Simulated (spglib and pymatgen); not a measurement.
Given:

```xyz
20
Lattice="5.6462 0.0000 0.0000 0.0000 7.6942 0.0000 0.0000 0.0000 5.4833" Properties=species:S:1:pos:R:3 pbc="T T T"
Ce     3.1159     1.9235     2.7927
Ce     2.5303     5.7706     2.6905
Ce     5.3534     5.7706     0.0511
Ce     0.2928     1.9235     5.4322
V      2.8231     3.8471     0.0000
V      0.0000     3.8471     2.7416
V      0.0000     0.0000     2.7416
V      2.8231     0.0000     0.0000
O      1.1080     4.2015     1.0689
O      4.5382     3.4927     4.4144
O      1.7151     3.4927     3.8105
O      3.9310     4.2015     1.6728
O      3.9310     7.3398     1.6728
O      1.7151     0.3544     3.8105
O      4.5382     0.3544     4.4144
O      1.1080     7.3398     1.0689
O      2.6709     1.9235     0.4803
O      2.9753     5.7706     5.0030
O      0.1522     5.7706     3.2219
O      5.4940     1.9235     2.2614
```

**Question.** What is the symmetry of this crystal? Give space group, standard cell and sites.

**Answer.** Orthorhombic, point group mmm, Pearson symbol oP20; the primitive cell holds 20 atoms. Sites, in one of the equivalent choices of origin:

Space group Pnma (No. 62); a = 5.646 Å, b = 7.694 Å, c = 5.483 Å, α = β = γ = 90.00°

```csv
atom,site,symmetry,x,y,z
Ce,4c,.m.,0.0519,0.2500,0.9907
V,4b,-1,0.0000,0.0000,0.5000
O,8d,1,0.1962,0.5461,0.1949
O,4c,.m.,0.4730,0.2500,0.0876
```

The structure is the DFT-relaxed one (GGA, GGA+U or r2SCAN) of Materials Project entry mp-18769. By spglib and pymatgen, symprec 0.01 Å.
